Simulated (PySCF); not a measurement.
Gas-phase reaction: 2 AgI ⇌ Ag₂ + I₂

Computed with PySCF (xtb for GFN2) and rigid-rotor harmonic-oscillator thermochemistry at 1 bar. † marks an energy on the PBE0/def2-TZVP geometry and frequencies; other levels use their own. MP2 freezes the core. All species are closed-shell singlets. Ag, I: scalar-relativistic def2 core potential, no spin-orbit coupling. MP2 isn't extrapolated to the basis-set limit; its ΔH°(298 K) is 183.9 kJ in def2-SVP and 160.7 kJ in def2-TZVPP. The harmonic model lacks anharmonicity and excited electronic states, which grow with temperature; levels with a mode under 35 cm⁻¹ are left out.

```tsv
level	ΔE electronic, kJ	ΔH°(298 K), kJ	ΔS°(298 K), J/K	ΔG°(800 K), kJ
GFN2-xTB	125	125	-10	133
HF/def2-TZVP†	238	238	-11	247
M06-2X/def2-TZVP†	177	177	-11	186
MP2/def2-SVP†	184	184	-11	193
PBE0/def2-SVP†	169	169	-11	178
r2SCAN/def2-TZVP†	150	150	-11	159
ωB97M-V/def2-TZVP†	179	179	-11	188
```
ΔH° is lowest at GFN2-xTB and highest at HF/def2-TZVP†. No reference value is set beside these.
